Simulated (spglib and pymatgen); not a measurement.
Input:

```
Nb2Tl5S4Br9
1.0
   -3.72517     5.19553     8.13420
    3.72517    -5.19553     8.13420
    3.72517     5.19553    -8.13420
Nb Tl S Br
2 5 4 9
Direct
  0.91050   0.91050   0.00000
  0.08950   0.08950   0.00000
  0.88330   0.66561   0.21769
  0.11670   0.33439   0.78231
  0.44792   0.66561   0.78231
  0.55208   0.33439   0.21769
  0.50000   0.00000   0.50000
  0.09714   0.23919   0.33633
  0.90286   0.76081   0.66367
  0.90286   0.23919   0.14205
  0.09714   0.76081   0.85795
  0.78754   0.03278   0.24524
  0.21246   0.96722   0.75476
  0.78754   0.54230   0.75476
  0.21246   0.45770   0.24524
  0.12709   0.86625   0.26084
  0.87291   0.13375   0.73916
  0.60541   0.86625   0.73916
  0.39459   0.13375   0.26084
  0.50000   0.50000   0.00000
```

Problem. Find the space group, the conventional cell and the occupied Wyckoff positions.

Solution. Orthorhombic, point group mmm, Pearson symbol oI40; the primitive cell holds 20 atoms. Sites, in one of the equivalent choices of origin:

Space group Immm (No. 71); a = 7.4503 Å, b = 10.3911 Å, c = 16.2684 Å, α = β = γ = 90.00°

```json
[
 {"atom": "Nb", "site": "4i", "symmetry": "mm2", "x": "0.0000", "y": "0.0000", "z": "0.0895"},
 {"atom": "Tl", "site": "8l", "symmetry": "m..", "x": "0.0000", "y": "0.2177", "z": "0.3344"},
 {"atom": "Tl", "site": "2d", "symmetry": "mmm", "x": "0.0000", "y": "0.5000", "z": "0.0000"},
 {"atom": "S", "site": "8n", "symmetry": "..m", "x": "0.2392", "y": "0.0971", "z": "0.0000"},
 {"atom": "Br", "site": "8m", "symmetry": ".m.", "x": "0.2452", "y": "0.0000", "z": "0.2125"},
 {"atom": "Br", "site": "8l", "symmetry": "m..", "x": "0.0000", "y": "0.2608", "z": "0.1338"},
 {"atom": "Br", "site": "2c", "symmetry": "mmm", "x": "0.0000", "y": "0.0000", "z": "0.5000"}
]
```

Structure: Materials Project mp-558099, relaxed with DFT. Analysis: spglib and pymatgen, 0.01 Å.
